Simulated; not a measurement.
Unnamed-code run on a (001) slab of Ru (cut from a parent of space group no. 194; 4 atoms in the cell): self-consistent single point.

Level of theory: PBE, PAW files (plane waves; the unnamed code).

```xyz
4
Lattice="2.7078 0.0000 0.0000 -1.3539 2.3451 0.0000 0.0000 0.0000 20.4022" Properties=species:S:1:pos:R:3 pbc="T T T"
Ru    -0.0283     1.5062     9.0995
Ru     1.3677     0.7359     6.9164
Ru     0.1107     1.5890    13.4496
Ru     1.2577     0.8590    11.3388
```

Reference input (self-consistent single point, DFT, PBE, plane waves, PAW files): basis.ecutwfc = 30.9 Ry; kpoints.mp_grid.grid = 9 9 1; hamiltonian.xc = pbe; hamiltonian.pseudopotentials = {kind: paw} (an earlier, softer set of the program's PAW files); scf.occupations.method = cold; scf.occupations.width = 0.01 Ry. This run's input differs from it in these lines:

Input for the unnamed code:
```diff
@@ -12,3 +12,3 @@
 basis:
-  ecutwfc: 30.9 Ry
+  ecutwfc: 12.5 Ry
 kpoints:
```

Log, with long lists cut:

```
SCF iter   1: F=—  HF=-23467.394265 eV  |F-HF|=—  |Δ(HF+E_count)|=         —  Δρ=1.96e-1  dr2=4.19e1  ethr=3.10e-3  ⟨swp⟩=7.2  Hψ=7106  notcnv=0
all-band conjugate gradients solve this SCF's bands
preconditioner: auto → LDOS
SCF iter   2: F=—  HF=-23459.249014 eV  |F-HF|=—  |Δ(HF+E_count)|=    8.15e0  S|Δr|=    0.00e0  Δρ=1.42e-1  dr2=2.85e1  ethr=3.10e-3  ⟨swp⟩=3.6  Hψ=4748  notcnv=0  defer=57
   [... lines left out ...]
SCF iter   9: F=—  HF=-23448.898960 eV  |F-HF|=—  |Δ(HF+E_count)|=   5.15e-5  S|Δr|=    0.00e0  Δρ=3.18e-5  dr2=5.40e-6  ethr=6.23e-8  ⟨swp⟩=2.4  Hψ=2623  notcnv=0  defer=28
SCF iter  10: F=—  HF=-23448.898960 eV  |F-HF|=—  |Δ(HF+E_count)|=   3.21e-8  S|Δr|=    0.00e0  Δρ=1.02e-5  dr2=4.56e-7  ethr=8.43e-9  ⟨swp⟩=2.0  Hψ=2289  notcnv=0  defer=28
SCF iter  11: F=-23448.898960 eV  HF=-23448.898960 eV  |F-HF|=4.58e-8  |Δ(HF+E_count)|=   1.32e-8  S|Δr|=    0.00e0  Δρ=3.86e-6  dr2=7.54e-8  ethr=1.56e-10  ⟨swp⟩=10.4  Hψ=6963  notcnv=0
SCF 1 converged in 11 iterations: F = -23448.898960 eV  dr2 = 7.54e-8
Stability not checked (fill_not_monotonic)
Free energy (F): -23448.898960 eV
Internal energy: -23448.892386 eV  (E = F + TS)
E sigma→0 (E₀):  -23448.896768 eV
Entropy (-TS):   -0.006574 eV (-1.644 meV/atom)
Fermi energy:    6.753526 eV
--- Forces (eV/Å), atoms counted from 1 ---
  atom   1  Ru     0.05538306    -0.15147349    -1.45340196
  atom   2  Ru     0.04001661     0.05384803     5.81875445
  atom   3  Ru    -0.64948111     0.27397363    -4.72104185
  atom   4  Ru     0.55408383    -0.17635369     0.35585492
--- Stress (GPa, compression-positive) ---
      -38.774073       0.410319      -1.850149
        0.410319     -38.676404       0.883942
       -1.850148       0.883942     -41.973434
  P = ⅓ Tr σ = -39.8080 GPa (-398.080 kbar)
  The stress holds the Pulay correction. Without it, at fixed plane waves, as pw.x and ABINIT print it: P = -287.8845 GPa
```

The run converged in 11 iterations. Against the reference run the free energy rises by 15.9 eV/atom and the largest force goes from 1.220 to 5.819 eV/Å.

The starting cell comes from a database of computed structures (which also holds hypothetical and non-ambient phases and stackings), without a prior relaxation at this level. The slab is cut from that crystal, and its faces are unrelaxed. Its atoms were displaced at random. Spin polarisation is off. Forces in this geometry exceed 1 eV/Å. The cutoff lies below the one recommended for these files.
